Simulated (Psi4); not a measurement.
Approach curve of the dimer CH4S ··· Na+ (SMILES CS and [Na+]) (charge +1). Monomers: optimised at B3LYP-D3(BJ) (def2-TZVP), held rigid. Orientation: lowest of the rigid-body minima from ten starts at GFN2-xTB (searched outside a hard wall at short contacts). The monomers approach along the line of their centres of mass (distance R); nothing else relaxes. The shortest distances reach bonding range, where SAPT0 and rigid monomers are unreliable.

Methods: PBE/def2-TZVP, counterpoise-corrected (Psi4); PBE-D3(BJ)/def2-TZVP, counterpoise-corrected (Psi4); PBE0-D3(BJ)/def2-TZVP, counterpoise-corrected (Psi4); SAPT0/jun-cc-pVDZ, all electrons correlated (Psi4).

Interaction energies in kcal/mol; the last columns give the difference from SAPT0:

```csv
R / Å,PBE/def2-TZVP,PBE-D3(BJ)/def2-TZVP,PBE0-D3(BJ)/def2-TZVP,SAPT0/jun-cc-pVDZ,PBE/def2-TZVP − SAPT0/jun-cc-pVDZ,PBE-D3(BJ)/def2-TZVP − SAPT0/jun-cc-pVDZ,PBE0-D3(BJ)/def2-TZVP − SAPT0/jun-cc-pVDZ
2.96,-20.56,-21.53,-21.13,-17.25,-3.31,-4.29,-3.89
3.15,-20.39,-21.31,-20.84,-17.82,-2.57,-3.49,-3.02
3.32,-19.29,-20.24,-19.72,-17.18,-2.12,-3.06,-2.54
3.55,-17.23,-18.48,-17.93,-15.53,-1.71,-2.96,-2.40
3.72,-15.59,-16.98,-16.43,-14.11,-1.48,-2.87,-2.32
3.93,-13.62,-14.93,-14.40,-12.38,-1.24,-2.56,-2.03
4.25,-10.95,-12.04,-11.57,-10.03,-0.92,-2.01,-1.54
4.52,-9.08,-9.97,-9.57,-8.40,-0.68,-1.57,-1.18
5.06,-6.30,-6.85,-6.61,-6.02,-0.28,-0.83,-0.60
5.76,-4.10,-4.38,-4.30,-4.14,0.04,-0.24,-0.16
6.75,-2.51,-2.61,-2.63,-2.70,0.19,0.08,0.07
8.07,-1.53,-1.57,-1.60,-1.72,0.19,0.15,0.12
```

PBE/def2-TZVP is furthest from SAPT0/jun-cc-pVDZ at 2.96 (-3.31 kcal/mol, below); its mean absolute difference over the points is 1.23 kcal/mol.

PBE-D3(BJ)/def2-TZVP is furthest from SAPT0/jun-cc-pVDZ at 2.96 (-4.29 kcal/mol, below); its mean absolute difference over the points is 2.01 kcal/mol.

PBE0-D3(BJ)/def2-TZVP is furthest from SAPT0/jun-cc-pVDZ at 2.96 (-3.89 kcal/mol, below); its mean absolute difference over the points is 1.66 kcal/mol.
